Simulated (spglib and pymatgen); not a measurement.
Space group I4/mmm (No. 139); a = b = 8.789 Å, c = 5.112 Å, α = β = γ = 90.00°

```tsv
atom	site	symmetry	x	y	z
Eu	2a	4/mmm	0.0000	0.0000	0.0000
Al	8i	m2m.	0.0000	0.3486	0.0000
Al	8j	m2m.	0.0000	0.2217	0.5000
Cu	8f	..2/m	0.2500	0.2500	0.2500
```

Q: Generate every atomic position in the conventional cell.

A: 26 atoms, in fractional coordinates:

| atom | x | y | z |
|---|---|---|---|
| Eu | 0.0000 | 0.0000 | 0.0000 |
| Eu | 0.5000 | 0.5000 | 0.5000 |
| Al | 0.0000 | 0.3486 | 0.0000 |
| Al | 0.0000 | 0.6514 | 0.0000 |
| Al | 0.1514 | 0.5000 | 0.5000 |
| Al | 0.3486 | 0.0000 | 0.0000 |
| Al | 0.5000 | 0.1514 | 0.5000 |
| Al | 0.5000 | 0.8486 | 0.5000 |
| Al | 0.6514 | 0.0000 | 0.0000 |
| Al | 0.8486 | 0.5000 | 0.5000 |
| Al | 0.0000 | 0.2217 | 0.5000 |
| Al | 0.0000 | 0.7783 | 0.5000 |
| Al | 0.2217 | 0.0000 | 0.5000 |
| Al | 0.2783 | 0.5000 | 0.0000 |
| Al | 0.5000 | 0.2783 | 0.0000 |
| Al | 0.5000 | 0.7217 | 0.0000 |
| Al | 0.7217 | 0.5000 | 0.0000 |
| Al | 0.7783 | 0.0000 | 0.5000 |
| Cu | 0.2500 | 0.2500 | 0.2500 |
| Cu | 0.2500 | 0.2500 | 0.7500 |
| Cu | 0.2500 | 0.7500 | 0.2500 |
| Cu | 0.2500 | 0.7500 | 0.7500 |
| Cu | 0.7500 | 0.2500 | 0.2500 |
| Cu | 0.7500 | 0.2500 | 0.7500 |
| Cu | 0.7500 | 0.7500 | 0.2500 |
| Cu | 0.7500 | 0.7500 | 0.7500 |

Coordinates from mp-1104923 of the Materials Project (computed, not measured). Analysis: spglib and pymatgen, 0.01 Å.
